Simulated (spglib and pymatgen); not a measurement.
Ce2MgGe2 structure problem

A powder of Ce₂MgGe₂ is tetragonal.

Simulated powder pattern, Fe Kα, λ = 1.93735 Å (kinematic, ideal powder, no thermal factors, no anomalous dispersion; the 18 strongest lines at most, above 1 %, up to 2θ = 90°):

```json
[
 {"2θ (°)": "21.11", "I/Imax (%)": "18"},
 {"2θ (°)": "30.02", "I/Imax (%)": "13"},
 {"2θ (°)": "33.66", "I/Imax (%)": "8.4"},
 {"2θ (°)": "39.81", "I/Imax (%)": "30"},
 {"2θ (°)": "42.72", "I/Imax (%)": "100"},
 {"2θ (°)": "42.97", "I/Imax (%)": "5.1"},
 {"2θ (°)": "48.35", "I/Imax (%)": "18"},
 {"2θ (°)": "52.46", "I/Imax (%)": "16"},
 {"2θ (°)": "55.67", "I/Imax (%)": "7.4"},
 {"2θ (°)": "64.54", "I/Imax (%)": "11"},
 {"2θ (°)": "66.65", "I/Imax (%)": "7.0"},
 {"2θ (°)": "70.60", "I/Imax (%)": "14"},
 {"2θ (°)": "72.63", "I/Imax (%)": "6.3"},
 {"2θ (°)": "74.10", "I/Imax (%)": "11"},
 {"2θ (°)": "80.02", "I/Imax (%)": "5.4"},
 {"2θ (°)": "87.76", "I/Imax (%)": "11"},
 {"2θ (°)": "88.27", "I/Imax (%)": "7.0"},
 {"2θ (°)": "89.68", "I/Imax (%)": "7.0"}
]
```

### Question
Index the lines and give the lattice centring and cell parameters.

### Answer
Centring P, a = b = 7.4801 Å, c = 4.3833 Å, α = β = γ = 90.00°. Lines: 21.11° (110), 30.02° (200), 33.66° (210), 39.81° (201), 42.72° (211), 42.97° (220), 48.35° (310), 52.46° (002), 55.67° (320), 64.54° (410), 66.65° (330), 70.60° (411), 72.63° (331), 74.10° (312), 80.02° (322), 87.76° (412), 88.27° (511), 89.68° (332). The structure behind the pattern has space group P4/mbm (No. 127); the lines alone need not fix it.

Coordinates from mp-22511 of the Materials Project (computed, not measured). (spglib and pymatgen; tolerance 0.01 Å.)
